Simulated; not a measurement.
## Ba2SbF: complex band structure

A new crystal, Ba2SbF: structure, gap and complex bands. It is built by putting Sb for N in the Ba2NF structure of space group R-3m, with the volume rescaled by atomic radii. The parent structure comes from the Materials Project.

Method: PBE DFT, plane waves, PAW files, in the first sound run; inputs show where later runs differ.

Most raw output is cut from this account.

The structure was built from a prototype and need not be the compound's stable phase.

## (1) The starting structure

Symmetry: R-3m, No. 166, trigonal system. Conventional cell: a = 4.241 Å, b = 4.241 Å, c = 21.117 Å, α = 90.00°, β = 90.00°, γ = 120.00°. Nearest to Ba lie 3 Sb at 2.92 Å and 3 F at 3.11 Å. Sb has 6 Ba at 2.92 Å nearest. F has 6 Ba at 3.11 Å nearest. It derives from Ba2NF. Sb for N in the Ba2NF structure of space group R-3m. Farther neighbours and most contacts between anions are not listed.

## (2) Relaxing the new crystal

The substituted atoms don't fit the parent's cell, so cell and atoms relax together. A small smearing keeps the run stable in case the gap closes on the way.

File input.yaml:

```yaml
crystal:
  lattice:
    - [2.1204234211, 1.224227033, 7.0389333565]
    - [-2.1204234211, 1.224227033, 7.0389333565]
    - [0.0, -2.448454066, 7.0389333565]
  atoms:
    - { symbol: Ba, position: [0.75764002, 0.75764002, 0.75764002] }
    - { symbol: Ba, position: [0.24235998, 0.24235998, 0.24235998] }
    - { symbol: Sb, position: [0.5, 0.5, 0.5] }
    - { symbol: F, position: [0.0, 0.0, 0.0] }
kpoints:
  mp_grid: { grid: [6, 6, 6] }
scf:
  occupations: { method: gaussian, width: 0.03 }
hamiltonian:
  xc: pbe
output:
  forces: true
  stress: true
relax:
  f_tol: 0.02
  max_steps: 60
  cell: {}
```

Run with:

```
$ dft run input.yaml --threads 2 --pin off --max-ram 4096MiB --backend cpu --events-out ev --progress --plain --runs-dir out
```

Wall time 30 s (2 threads of Arm Neoverse V2, shared host); peak memory 0.46 GiB.

Relaxation path:

```
step  energy less that of the first step (eV)  largest force component (eV/Å)  pressure (GPa)  volume (Å³)
   1                                   0.0000                          5.2798           23.07       109.63
   2                                  -2.2336                          1.8728            9.69       118.17
   3                                  -2.8576                          0.6474            2.75       130.65
   4                                  -2.9732                          0.1938            0.42       134.75
   5                                  -2.9841                          0.0087            0.05       134.04
   6                                  -2.9846                          0.0004           -0.03       134.01
  7*                                  -3.0684                          0.0022            0.85       134.01
   8                                  -3.0829                          0.0218            0.29       136.70
   9                                  -3.0831                          0.0214           -0.13       138.45
  10                                  -3.0837                          0.0021           -0.01       137.91
 11*                                  -3.0870                          0.0022            0.00       137.91
```

Relaxation steps marked * repeat the geometry before them on a plane-wave basis chosen anew for their cell, so energy and pressure can jump there.

The run keeps the 12 symmetry operations that it works with, so distortions that break them were not tested.

| cell as run | before | after | change |
| --- | --- | --- | --- |
| a (Å) | 7.453 | 7.399 | -0.7 % |
| b (Å) | 7.453 | 7.399 | -0.7 % |
| c (Å) | 7.453 | 7.399 | -0.7 % |
| α (°) | 33.06 | 38.02 | +15.0 % |
| β (°) | 33.06 | 38.02 | +15.0 % |
| γ (°) | 33.06 | 38.02 | +15.0 % |
| volume (Å³/atom) | 27.41 | 34.48 | +25.8 % |

The atoms that moved most (Å, as changes of fractional coordinates times the final cell):

| atom | dx | dy | dz | length |
| --- | --- | --- | --- | --- |
| Ba2 | 0.000 | 0.000 | 0.339 | 0.339 |
| Ba1 | 0.000 | 0.000 | -0.339 | 0.339 |

The relaxed structure:

```cif
data_structure
_symmetry_space_group_name_H-M 'P 1'
_symmetry_Int_Tables_number 1
_cell_length_a 7.3988
_cell_length_b 7.3988
_cell_length_c 7.3988
_cell_angle_alpha 38.016
_cell_angle_beta 38.016
_cell_angle_gamma 38.016
_cell_volume 137.91
loop_
_atom_site_label
_atom_site_type_symbol
_atom_site_fract_x
_atom_site_fract_y
_atom_site_fract_z
_atom_site_occupancy
Ba1 Ba 0.74115 0.74115 0.74115 1
Ba2 Ba 0.25885 0.25885 0.25885 1
Sb3 Sb 0.50000 0.50000 0.50000 1
F4 F 0.00000 0.00000 0.00000 1
```

This step gave:

- free energy: -19196.7100 eV
- Fermi energy: 7.608 eV
- pressure: 0.001584 GPa

The largest force component on a free atom ends at 0.0022 eV/Å.

## (3) The bulk crystal and its band edges

The energy window and the wavevectors of the next steps follow from the band edges, so these are searched first, off the mesh as well.

File input.yaml:

```yaml
crystal:
  lattice:
    - [2.4097758876, 1.3912847574, 6.8556572203]
    - [-2.4097758876, 1.3912847574, 6.8556572203]
    - [0.0, -2.7825695148, 6.8556572203]
  atoms:
    - { symbol: Ba, position: [0.741153288, 0.741153288, 0.741153288] }
    - { symbol: Ba, position: [0.258846712, 0.258846712, 0.258846712] }
    - { symbol: Sb, position: [0.5, 0.5, 0.5] }
    - { symbol: F, position: [0.0, 0.0, 0.0] }
kpoints:
  mp_grid: { grid: [6, 6, 6] }
  band_path: { path: [VBM, CBM], npoints: 30 }
scf:
  occupations: { method: fixed }
hamiltonian:
  xc: pbe
output:
  eigenvalues: true
  write_potential: true
  write_density: true
  volumetric_format: npy
```

Run time: 10 s. Hardware: 2 threads; peak memory 0.42 GiB.

This step gave:

```
free energy         : -19196.7101 eV
Fermi energy        : 7.182 eV
gap on the k-mesh   : 0.8525 eV
gap on path         : 0.8525 eV, by band count; negative where bands overlap
direct gap on path  : 1.027 eV
edge places on path : 0, 0.8123 1/A along the path
```

Electronic bands along the path, in eV, zero at the Fermi level (highest filled level under fixed occupations); v1 is the highest filled band, c1 the lowest empty one:

| point | v4 | v3 | v2 | v1 | c1 | c2 | c3 | c4 |
| --- | --- | --- | --- | --- | --- | --- | --- | --- |
| VBM | -4.45 | -1.16 | 0.00 | 0.00 | 1.50 | 2.13 | 2.13 | 3.22 |
| halfway | -4.35 | -1.16 | -0.71 | -0.11 | 1.69 | 2.34 | 2.73 | 3.23 |
| CBM | -4.29 | -1.31 | -0.51 | -0.17 | 0.85 | 2.89 | 3.35 | 3.67 |

The searched edges give 0.853 eV, as on the mesh.

## (4) Decaying states in the gap

This step: PBE DFT, plane waves, PAW files; complex bands by layer matching along the plane's normal.

The same crystal is laid in a cell whose first two vectors span the (101) plane (indices of the standard conventional cell, whose axes can be ordered otherwise than in the bulk input). At fixed energy and wavevector in the plane the solver finds all kz, real and complex. A few wavevectors are listed, (0, 0) and (0, -0.5) in units of the plane's reciprocal vectors; the slowest state needn't be among them.

File input.yaml:

```yaml
crystal:
  lattice:
    - [4.819551775, 0.0, 0.0]
    - [2.409775888, 6.995406293, 0.0]
    - [2.409775888, -0.830119022, 4.090472087]
  atoms:
    - { symbol: Ba, position: [0.517693424, 0.223459864, 0.741153288] }
    - { symbol: Ba, position: [0.482306576, 0.776540136, 0.258846712] }
    - { symbol: Sb, position: [0.0, 0.5, 0.5] }
    - { symbol: F, position: [0.0, 0.0, 0.0] }
kpoints:
  mp_grid: { grid: [6, 6, 6] }
scf:
  occupations: { method: fixed }
hamiltonian:
  xc: pbe
output:
  eigenvalues: true
  transmission:
    leads: [[0, 0]]
    kpoints: [[0.0, 0.0], [0.0, -0.5]]
    e_range: [-1.0, 1.85]
    de: 0.05
```

Wall time 50 s (2 threads); peak memory 1 GiB.

This step gave:

| Quantity | Value |
| --- | --- |
| level to which the leads are filled | 0.4263 eV from the Fermi level |
| decay constant at the filling level, zone centre | 0.1409 Å⁻¹ |
| decay constant at the filling level, slowest listed point | 0.1409 Å⁻¹ |

K parallel (0, 0); values up to 1.5 1/Å, a degenerate pair printed once or twice; energies at which all values exceed this have no row. The Im kz of the slowest decaying states by energy, zero at the highest filled level on the SCF mesh:

```csv
energy (eV),decay 1 (Å⁻¹),decay 2 (Å⁻¹),decay 3 (Å⁻¹),decay 4 (Å⁻¹)
-1.000,0.457,0.588,0.607,0.687
-0.800,0.342,0.609,0.653,0.655
-0.600,0.261,0.617,0.622,0.678
-0.400,0.303,0.568,0.627,0.691
-0.200,0.324,0.495,0.580,0.626
0.000,0.00242,0.00753,0.337,0.621
0.200,0.107,0.320,0.344,0.614
0.400,0.136,0.348,0.366,0.603
0.600,0.150,0.348,0.378,0.589
0.800,0.153,0.346,0.375,0.573
1.000,0.146,0.341,0.362,0.553
1.200,0.127,0.334,0.341,0.530
1.400,0.0828,0.312,0.326,0.502
1.600,0.273,0.296,0.327,0.467
1.800,0.222,0.333,0.419,0.455
```

K parallel (0, 0). Re kz of states that move upwards against energy, zero at the highest filled level on the SCF mesh:

```csv
energy (eV),channel 1 (Å⁻¹),channel 2 (Å⁻¹)
-1.00,-0.534,0.333
-0.85,-0.417,0.476
-0.75,-0.357,0.633
-0.60,-0.285,-
-0.45,-0.224,-
-0.30,-0.168,-
-0.20,-0.130,-
-0.05,-0.262,-0.0602
0.00,-,-
0.10,-,-
0.20,-,-
0.35,-,-
0.50,-,-
0.65,-,-
0.75,-,-
0.90,-,-
1.05,-,-
1.15,-,-
1.30,-,-
1.45,-,-
1.60,0.0969,-
1.70,0.150,-
1.85,-0.464,0.240
```

K parallel (0, -0.5); values up to 1.5 1/Å, a degenerate pair printed once or twice; energies at which all values exceed this have no row. Table of Im kz of the slowest decaying states by energy, zero at the highest filled level on the SCF mesh:

| energy (eV) | decay 1 (Å⁻¹) | decay 2 (Å⁻¹) | decay 3 (Å⁻¹) | decay 4 (Å⁻¹) |
| --- | --- | --- | --- | --- |
| -1.000 | 0.0930 | 0.537 | 0.580 | 0.611 |
| -0.800 | 0.101 | 0.534 | 0.556 | 0.590 |
| -0.600 | 0.498 | 0.548 | 0.554 | 0.568 |
| -0.400 | 0.192 | 0.449 | 0.471 | 0.505 |
| -0.200 | 0.169 | 0.290 | 0.434 | 0.453 |
| 0.000 | 0.0664 | 0.242 | 0.338 | 0.438 |
| 0.200 | 0.190 | 0.364 | 0.382 | 0.408 |
| 0.400 | 0.262 | 0.338 | 0.391 | 0.410 |
| 0.600 | 0.259 | 0.343 | 0.394 | 0.401 |
| 0.800 | 0.121 | 0.340 | 0.376 | 0.408 |
| 1.000 | 0.330 | 0.357 | 0.413 | 0.431 |
| 1.200 | 0.313 | 0.336 | 0.415 | 0.420 |
| 1.400 | 0.282 | 0.312 | 0.404 | 0.415 |
| 1.600 | 0.0938 | 0.178 | 0.287 | 0.383 |
| 1.800 | 0.184 | 0.258 | 0.273 | 0.358 |

K parallel (0, -0.5). Re kz of states that move upwards against energy, zero at the highest filled level on the SCF mesh:

| energy (eV) | channel 1 (Å⁻¹) | channel 2 (Å⁻¹) |
| --- | --- | --- |
| -1.00 | - | - |
| -0.90 | - | - |
| -0.80 | - | - |
| -0.70 | - | - |
| -0.60 | -0.462 | 0.478 |
| -0.50 | -0.408 | - |
| -0.40 | -0.362 | - |
| -0.30 | -0.316 | - |
| -0.20 | -0.266 | - |
| -0.10 | -0.535 | -0.203 |
| 0.00 | - | - |
| 0.10 | - | - |
| 0.20 | - | - |
| 0.30 | - | - |
| 0.40 | - | - |
| 0.45 | - | - |
| 0.55 | - | - |
| 0.65 | - | - |
| 0.75 | - | - |
| 0.85 | - | - |
| 0.95 | -0.691 | - |
| 1.05 | -0.615 | - |
| 1.15 | -0.554 | - |
| 1.25 | -0.498 | - |
| 1.35 | -0.442 | - |
| 1.45 | -0.381 | - |
| 1.55 | -0.289 | - |
| 1.65 | - | - |
| 1.75 | - | - |
| 1.85 | - | - |

At the listed wavevectors the last open channel is at -0.05 eV and the next at +0.90 eV on the grid. At +0.45 eV, the grid energy nearest the filling level (the middle of the gap on the SCF mesh), the slowest state at the listed wavevectors decays with κ = 0.141 Å⁻¹, its amplitude falling by e over 7.1 Å. Through 1 nm of this crystal that state's transmission falls by exp(−2 × 0.141 Å⁻¹ × 10 Å) = 0.060.

## (5) The same cell, other settings

In this try the input is made faulty on purpose, to show what that does.

This step: PBE DFT, plane waves, PAW files; complex bands by layer matching along the plane's normal; changed: scf.max_iter = 2.

input.yaml: that of step 4 with these lines changed.

```diff
@@ -14,2 +14,3 @@
   occupations: { method: fixed }
+  max_iter: 2
 hamiltonian:
```

Wall time 2.4 s (2 threads); peak memory 0.4 GiB.

The run stopped without converging, so none of its numbers is a property of the system.

The program's message: “Error: did not converge after 2 iterations: dr2 = 1.13e-3 (threshold 1.00e-7), under the density mixer `msr1`, which `scf.mixing.algorithm: auto` chose by the deck's other keys (type `scf.mixing.algor …”

The fault put into the input: too few SCF iterations (scf.max_iter = 2).

## (6) Summary of results

```json
{
  "band gap": "0.853 eV",
  "least decay constant at mid-gap, normal to (101)": "0.141 Å⁻¹"
}
```

In words: With PBE, the slowest decay at the wavevectors tried is κ = 0.141 Å⁻¹, normal to (101). Through such a film the transmission near mid-gap falls as exp(−2κd), a factor of ten every 8.2 Å. A free electron under a barrier of half the gap would need a mass of 0.18 mₑ to decay at this rate. The compound is made up by substitution; its stability against other phases and against distortions of the cell's symmetry was not tested. A semilocal functional narrows gaps, while spin-orbit coupling, left out here, narrows them in compounds of heavy elements, so the error in κ can go either way.

[Logs are printed without paths, hosts, clocks, repeated set-up lines and the standing remarks that a program may print on its own settings, such as how far it seeks lower states.]

[Hosts, paths, dates, database ids (printed as entryN), source tags and the programs' standing remarks are cut or masked in the printed files.]

[New means built here by substitution; the compound itself may be known and measured.]
